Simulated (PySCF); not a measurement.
Gas-phase reaction: 2 B2O3 + 2 B → 3 B2O2

Method: PySCF energies (xtb for GFN2) plus ideal-gas RRHO corrections (1 bar). The comparison is the NASA 1993 polynomial table, which mixes measured and estimated data. † marks an energy on the PBE0/def2-TZVP geometry and frequencies; other levels use their own. CCSD(T) freezes the core. 6-31G* has spherical d functions here. Open shells (unrestricted): B (multiplicity 2, electronic degeneracy 6); the rest are closed-shell singlets. GFN2 has no spin-polarisation term. Spin-orbit splitting is ignored; it lowers the true energy and changes the entropy of B. B3LYP is the form with VWN-RPA correlation. CCSD(T) isn't extrapolated to the basis-set limit; its ΔH°(298 K) is -863.0 kJ in def2-SVP and -826.5 kJ in def2-TZVPP. The harmonic model lacks anharmonicity and excited electronic states, which grow with temperature; levels with a mode under 35 cm⁻¹ are left out. Soft modes under 120 cm⁻¹ make the harmonic entropy rough for B2O3. The table's entry may be an old estimate for B2O3, B2O2 (not checked at source). Warning, large T1 diagnostic: B2O2 (CCSD(T)/def2-TZVPP†). Warning, point group unlike the PBE0 one: B2O3 (GFN2-xTB).

log10 K (1 bar standard state):

| T (K) | table | B3LYP/6-31G* | CCSD(T)/def2-TZVPP† | GFN2-xTB |
|---|---|---|---|---|
| 600 | 63.4 | 68.0 | 64.9 | 97.5 |
| 1000 | 34.9 | 37.9 | 36.2 | 55.7 |
| 1600 | 18.9 | 21.0 | 20.0 | 32.0 |
| 1800 | 16.0 | 17.9 | 17.0 | 27.7 |
| 2500 | 9.3 | 10.8 | 10.3 | 17.8 |
Ten kJ in ΔG° is worth 0.87 decades in K at 600 K and 0.21 at 2500 K.
